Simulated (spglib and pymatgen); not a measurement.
```cif
data_Pd12S4
_chemical_formula_sum 'Pd12 S4'
_space_group_name_H-M_alt 'Cmcm'
_space_group_IT_number 63
_space_group_name_Hall '-C 2c 2'
_cell_length_a 7.36871
_cell_length_b 5.35048
_cell_length_c 6.41634
_cell_angle_alpha 90.000
_cell_angle_beta 90.000
_cell_angle_gamma 90.000
loop_
_space_group_symop_operation_xyz
  'x, y, z'
  '-x, -y, -z'
  '-x, -y, z+1/2'
  'x, y, -z+1/2'
  'x, -y, -z'
  '-x, y, z'
  '-x, y, -z+1/2'
  'x, -y, z+1/2'
  'x+1/2, y+1/2, z'
  '-x+1/2, -y+1/2, -z'
  '-x+1/2, -y+1/2, z+1/2'
  'x+1/2, y+1/2, -z+1/2'
  'x+1/2, -y+1/2, -z'
  '-x+1/2, y+1/2, z'
  '-x+1/2, y+1/2, -z+1/2'
  'x+1/2, -y+1/2, z+1/2'
loop_
_atom_site_label
_atom_site_type_symbol
_atom_site_symmetry_multiplicity
_atom_site_Wyckoff_symbol
_atom_site_fract_x
_atom_site_fract_y
_atom_site_fract_z
_atom_site_occupancy
Pd1 Pd 8 g 0.19474 0.15410 0.25000 1
Pd2 Pd 4 b 0.00000 0.50000 0.00000 1
S1 S 4 c 0.00000 0.19169 0.75000 1
```

### Question
Which lines does a powder of this crystal give with Cu Kα radiation (λ = 1.54184 Å)?

### Answer
Simulated powder pattern, Cu Kα, λ = 1.54184 Å (kinematic, ideal powder, no thermal factors, no anomalous dispersion; the 30 strongest lines at most, above 1 %, up to 2θ = 90°):

| 2θ (°) | I/Imax (%) | hkl |
|---|---|---|
| 20.51 | 22 | (110) |
| 24.81 | 7.8 | (111) |
| 27.81 | 35 | (002) |
| 34.80 | 100 | (112) |
| 36.39 | 55 | (021) |
| 37.16 | 94 | (202) |
| 40.41 | 51 | (310) |
| 41.72 | 24 | (220) |
| 42.90 | 70 | (311) |
| 44.07 | 42 | (022) |
| 44.15 | 59 | (221) |
| 49.48 | 11 | (400) |
| 52.81 | 24 | (130) |
| 54.97 | 16 | (023) |
| 57.45 | 27 | (004) |
| 59.89 | 25 | (313) |
| 60.89 | 22 | (223) |
| 67.52 | 11 | (511) |
| 68.40 | 10 | (422) |
| 71.71 | 29 | (332) |
| 72.57 | 17 | (314) |
| 72.80 | 23 | (512) |
| 73.48 | 8.1 | (224) |
| 75.63 | 10.0 | (240) |
| 77.28 | 12 | (042) |
| 77.34 | 6.9 | (241) |
| 81.81 | 13 | (134) |
| 85.47 | 16 | (530) |
| 87.73 | 8.5 | (315) |
| 88.59 | 7.7 | (225) |

Structure: Materials Project mp-558378, relaxed with DFT. Analysis: spglib and pymatgen, 0.01 Å.
